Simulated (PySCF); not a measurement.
Gas-phase reaction: S2 + 2 H = 2 SH

Method: PySCF energies (xtb for GFN2) plus ideal-gas RRHO corrections (1 bar). Table values come from the NASA 1993 polynomials. † marks an energy on the PBE0/def2-TZVP geometry and frequencies; other levels use their own. CCSD(T) freezes the core. Open shells (unrestricted): S2 (multiplicity 3), H (multiplicity 2), SH (multiplicity 2). GFN2 has no spin-polarisation term. Spin-orbit splitting is ignored; it lowers the true energy and changes the entropy of SH. CCSD(T) isn't extrapolated to the basis-set limit. The table's entry may be an old estimate for S2, SH (not checked at source).

| level | ΔH°(298 K), kJ |
|---|---|
| table | -285.7 |
| BLYP/def2-TZVP† | (withheld) |
| CCSD(T)/def2-TZVPP† | -288.3 |
| GFN2-xTB | (withheld) |
| PBE0/def2-SVP† | (withheld) |
| ωB97X-V/def2-TZVP† | -275.8 |

Fill in the missing entries.


- BLYP/def2-TZVP†, ΔH°(298 K), kJ: -258.5
- GFN2-xTB, ΔH°(298 K), kJ: -352.5
- PBE0/def2-SVP†, ΔH°(298 K), kJ: -263.9
